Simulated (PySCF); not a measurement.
Gas-phase reaction: 2 (HBO2)3 → 2 B3O3H3 + 3 O2

Computed with PySCF (xtb for GFN2) and rigid-rotor harmonic-oscillator thermochemistry at 1 bar. 'Table' is the NASA 1993 thermochemical table (part measured, part estimated). After a fit of one offset per element over all species, the range-separated, M06-2X, PBE0/def2-QZVP and CCSD(T)/def2-TZVPP enthalpies, where run, lie to one side of the table for B3O3H3 (+31 kJ/mol): a fault of the table's entry, another state or a shared error of the levels is possible; this was not checked at source. † marks an energy on the PBE0/def2-TZVP geometry and frequencies; other levels use their own. MP2 freezes the core. Open shells (unrestricted): O2 (multiplicity 3); the rest are closed-shell singlets. GFN2 has no spin-polarisation term. MP2 isn't extrapolated to the basis-set limit. The table's entry may be an old estimate for (HBO2)3, B3O3H3 (not checked at source).

GFN2-xTB gives ΔH°(298 K) = 2448.5 kJ.

### Question
What does MP2/def2-TZVPP† give, and where does the table lie?

### Answer
MP2/def2-TZVPP†: 2214.2 kJ. Table: 2108.6 kJ.
